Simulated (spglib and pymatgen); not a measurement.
This cell was written in a non-standard basis with a shifted origin.

```xyz
20
Lattice="-1.7433 -1.4226 7.9701 -9.9953 -5.7269 -1.6295 -3.7677 -6.9024 8.5743" Properties=species:S:1:pos:R:3 pbc="T T T"
Dy   -10.6648   -11.0081    12.0784
Dy    -4.1036    -4.5616     8.8166
Dy    -9.6116    -6.5244     1.0171
Dy    -6.8180    -6.9801     6.3296
Ge    -3.7504    -3.7882     3.6143
Ge    -8.2885    -7.6142     8.9659
Ge    -2.5409    -2.1571     7.5713
Ge   -11.0439   -10.0250     6.4117
Ge    -4.7545    -4.6702     5.9049
Ge    -8.9607    -6.4157     3.9288
Ge    -5.4267    -3.4718     0.8678
Ge    -6.4389    -7.9633    11.9963
Ge    -9.9647    -7.2978     6.2193
Ge   -12.9176   -10.3514    10.2325
Rh    -8.8817    -9.3075     7.2411
Rh   -11.3859   -11.0861     8.5646
Rh    -1.3639    -1.3077     5.5640
Rh    -6.0969    -6.9022     9.8434
Rh    -8.6011    -8.6808    11.1669
Rh    -2.3560    -4.0514     5.8992
```

Task: Reduce this cell to its standard setting and name the space group.

Result: Monoclinic, point group 2/m, Pearson symbol mS40; the primitive cell holds 20 atoms. Sites, in one of the equivalent choices of origin:

Space group C2/c (No. 15); a = 11.404 Å, b = 12.012 Å, c = 5.873 Å, α = 90.00°, β = 118.81°, γ = 90.00°

```csv
atom,site,symmetry,x,y,z
Dy,8f,1,0.2297,0.3633,0.2318
Ge,4e,2,0.0000,0.4915,0.2500
Ge,4e,2,0.0000,0.2115,0.7500
Ge,8f,1,0.1667,0.0965,0.1668
Ge,4e,2,0.0000,0.2223,0.2500
Rh,8f,1,0.1015,0.6423,0.1186
Rh,4e,2,0.0000,0.0016,0.7500
```

Coordinates from mp-866028 of the Materials Project (computed, not measured). Analysis: spglib and pymatgen, 0.01 Å.
